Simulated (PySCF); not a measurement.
Gas-phase reaction: GeCl3 + 3 H ⇌ GeHCl + 2 HCl

Computed with PySCF and rigid-rotor harmonic-oscillator thermochemistry at 1 bar. † marks an energy on the PBE0/def2-TZVP geometry and frequencies; other levels use their own. MP2 freezes the core. 6-31G* has spherical d functions here. Open shells (unrestricted): GeCl3 (multiplicity 2), H (multiplicity 2); the rest are closed-shell singlets. B3LYP is the form with VWN-RPA correlation. Ge: all electrons, no relativistic terms. GeCl3, GeHCl: computed as isolated molecules; such fragments, hydroxides, amides, oligomers or adducts are transient or little studied in the gas. MP2 isn't extrapolated to the basis-set limit.

PBE/def2-TZVP† gives ΔH°(298 K) = -502 kJ.

Problem. What do LDA/def2-TZVP†, B3LYP/6-31G*, MP2/def2-TZVPP† give?

Solution. LDA/def2-TZVP†: -546 kJ; B3LYP/6-31G*: -533 kJ; MP2/def2-TZVPP†: -485 kJ. For scale, ΔH°(298 K) is -502 kJ at this level, -531 kJ at ωB97M-V/def2-TZVP†, and runs from -639 to -358 kJ over the 19 levels computed.
